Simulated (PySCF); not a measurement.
Gas-phase reaction: Ge2H6 + H2S + Si2H5 ⇌ 2 H3SiGeH3 + SH

Computed with PySCF and rigid-rotor harmonic-oscillator thermochemistry at 1 bar. † marks an energy on the PBE0/def2-TZVP geometry and frequencies; other levels use their own. CCSD(T) freezes the core. 6-31G* has spherical d functions here. Open shells (unrestricted): Si2H5 (multiplicity 2), SH (multiplicity 2, electronic degeneracy 4); the rest are closed-shell singlets. Spin-orbit splitting is ignored; it lowers the true energy and changes the entropy of SH. B3LYP is the form with VWN-RPA correlation. Ge: all electrons, no relativistic terms. Si2H5: computed as isolated molecules; such fragments, hydroxides, amides, oligomers or adducts are transient or little studied in the gas. CCSD(T) isn't extrapolated to the basis-set limit; its ΔH°(298 K) is 1.2 kJ in def2-SVP and 6.7 kJ in def2-TZVPP. The harmonic model lacks anharmonicity and excited electronic states, which grow with temperature; levels with a mode under 35 cm⁻¹ are left out. Internal rotation in Ge2H6, Si2H5, H3SiGeH3 is treated as a harmonic vibration of one conformer, which makes the entropy rough.

ΔH° and ΔS° at 298 K: B3LYP/6-31G* -4 kJ, -15 J/K; BLYP/def2-TZVP† 11 kJ, -14 J/K; CCSD(T)/def2-SVP† 1 kJ, -14 J/K.

Question: With the heat capacities included, give log10 K (1 bar) at 1200, 1400, 1600, 2000, 2500 K from B3LYP/6-31G*, BLYP/def2-TZVP†, CCSD(T)/def2-SVP†.

Answer: 
| T (K) | B3LYP/6-31G* | BLYP/def2-TZVP† | CCSD(T)/def2-SVP† |
|---|---|---|---|
| 1200 | -0.5 | -1.2 | -0.7 |
| 1400 | -0.5 | -1.1 | -0.7 |
| 1600 | -0.5 | -1.0 | -0.7 |
| 2000 | -0.5 | -0.9 | -0.6 |
| 2500 | -0.5 | -0.8 | -0.6 |
